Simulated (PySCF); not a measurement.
Gas-phase reaction: ZrBr4 + 4 HCl → ZrCl4 + 2 Br2 + 2 H2

Computed with PySCF (xtb for GFN2) and rigid-rotor harmonic-oscillator thermochemistry at 1 bar. † marks an energy on the PBE0/def2-TZVP geometry and frequencies; other levels use their own. MP2 and CCSD(T) freeze the core. All species are closed-shell singlets. Zr: scalar-relativistic def2 core potential, no spin-orbit coupling. Br: all electrons, no relativistic terms. MP2 isn't extrapolated to the basis-set limit; its ΔH°(298 K) is 267.1 kJ in def2-SVP and 262.0 kJ in def2-TZVPP. CCSD(T) isn't extrapolated to the basis-set limit. The harmonic model lacks anharmonicity and excited electronic states, which grow with temperature; levels with a mode under 35 cm⁻¹ are left out. Soft modes under 120 cm⁻¹ make the harmonic entropy rough for ZrBr4, ZrCl4.

```csv
level,"ΔE electronic, kJ","ΔH°(298 K), kJ","ΔS°(298 K), J/K","ΔG°(2000 K), kJ"
BLYP/def2-TZVP†,167,156,-42,218
CCSD(T)/def2-SVP†,253,242,-42,304
GFN2-xTB,156,147,-38,201
MP2/def2-TZVPP†,273,262,-42,324
PBE/def2-TZVP†,188,176,-42,238
PBE0/def2-TZVP,217,205,-42,267
r2SCAN/def2-TZVP†,210,199,-42,261
ωB97M-V/def2-TZVP†,209,198,-42,260
ωB97X-V/def2-TZVP†,210,199,-42,261
```
ΔH° is lowest at GFN2-xTB and highest at MP2/def2-TZVPP†. No reference value is set beside these.
